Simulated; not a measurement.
**Whose spectrum is this?**

Method: PBE, independent particles, without spin-orbit coupling, line width 0.1 eV (Gaussian); metals get a typed carrier damping. The response is along the first axis of the cell.

E (eV), Im ε and a bar:
```
     0.00       0.00 
     0.25       0.00 
     0.50       0.00 
     0.75       0.00 
     1.00       0.00 
     1.25       0.00 
     1.50       0.00 
     1.75       0.00 
     2.00       0.57 ##
     2.25       1.44 ####
     2.50       2.54 ########
     2.75       3.43 ##########
     3.00       4.10 #############
     3.25       5.36 ################
     3.50       6.44 ####################
     3.75       7.38 ######################
     4.00       9.69 ##############################
     4.25       9.85 ##############################
     4.50       5.59 #################
     4.75       4.69 ##############
     5.00       3.55 ###########
     5.25       2.90 #########
     5.50       2.76 ########
     5.75       2.65 ########
     6.00       2.54 ########
     6.25       2.98 #########
     6.50       4.11 #############
     6.75       4.29 #############
     7.00       4.65 ##############
     7.25       4.20 #############
     7.50       3.64 ###########
     7.75       3.53 ###########
     8.00       3.85 ############
     8.25       4.53 ##############
     8.50       5.12 ################
     8.75       5.39 ################
     9.00       4.80 ###############
     9.25       4.44 ##############
     9.50       4.09 ############
     9.75       4.45 ##############
    10.00       4.72 ##############
    10.25       4.38 #############
    10.50       4.46 ##############
    10.75       3.12 ##########
    11.00       3.58 ###########
    11.25       3.01 #########
    11.50       2.74 ########
    11.75       3.16 ##########
    12.00       2.67 ########
    12.25       1.83 ######
    12.50       1.34 ####
    12.75       1.21 ####
    13.00       1.16 ####
```

**Question.** Which of these systems gave the spectrum?
A. Ba2HgN2 (I4/mmm)
B. ZnInGaO4 (R3m)
C. BaTiO3 (P4/mmm)
D. Ba2PF (R-3m)

**Answer.** C. BaTiO3 (P4/mmm): least direct gap 1.91 eV, ε∞ = 6.84 along the first axis, strongest peak along the first axis at 4.06 eV. The others: ZnInGaO4 (R3m), least direct gap 1.07 eV, ε∞ = 4.81 along the first axis, strongest peak along the first axis at 8.63 eV; Ba2PF (R-3m), least direct gap 1.18 eV, ε∞ = 7.00 along the first axis, strongest peak along the first axis at 5.12 eV; Ba2HgN2 (I4/mmm), least direct gap 0.40 eV, ε∞ = 6.13 along the first axis, strongest peak along the first axis at 5.13 eV.

Note: cells built here by substitution need not match a known phase.

Wall times in the study that this comes from, which may hold more runs than are used here (PBE, cutoff 420 eV), on shared hosts:

| run | formula | atoms | k-mesh | dense mesh | hardware | wall time |
| --- | --- | --- | --- | --- | --- | --- |
| SCF and bands | BaTiO3 | 5 | 6×6×6 | – | 4 threads of Intel Xeon at 2.50GHz (Skylake/Cascade Lake) | 5.1 s |
| SCF and optical response | BaTiO3 | 5 | 6×6×6 | 6×6×6 | 4 threads of Intel Xeon at 2.50GHz (Skylake/Cascade Lake) | 57 s |
| SCF and bands | ZnInGaO4 | 7 | 8×8×8 | – | 4 threads of Intel Xeon at 2.50GHz (Skylake/Cascade Lake) | 17 s |
| SCF and optical response | ZnInGaO4 | 7 | 8×8×8 | 8×8×8 | 4 threads of Intel Xeon at 2.50GHz (Skylake/Cascade Lake) | 1.7 min |
| cell relaxation | Ba2PF | 4 | 7×7×7 | – | 4 threads of Intel Xeon Platinum 8375C at 2.90GHz (Ice Lake) | 14 s |
| SCF and bands | Ba2PF | 4 | 6×6×6 | – | 4 threads of Intel Xeon Platinum 8375C at 2.90GHz (Ice Lake) | 2.3 s |
| SCF and optical response | Ba2PF | 4 | 6×6×6 | 8×8×8 | 4 threads of Intel Xeon Platinum 8375C at 2.90GHz (Ice Lake) | 37 s |
| cell relaxation | Ba2HgN2 | 5 | 8×8×8 | – | 4 threads of Intel Xeon 6975P-C (Granite Rapids) | 13 s |
| SCF and bands | Ba2HgN2 | 5 | 8×8×8 | – | 4 threads of Intel Xeon 6975P-C (Granite Rapids) | 3.2 s |
| SCF and optical response | Ba2HgN2 | 5 | 8×8×8 | 12×12×12 | 4 threads of Intel Xeon 6975P-C (Granite Rapids) | 65 s |

[Logs are printed without paths, hosts, clocks, repeated set-up lines and the standing remarks that a program may print on its own settings, such as how far it seeks lower states.]
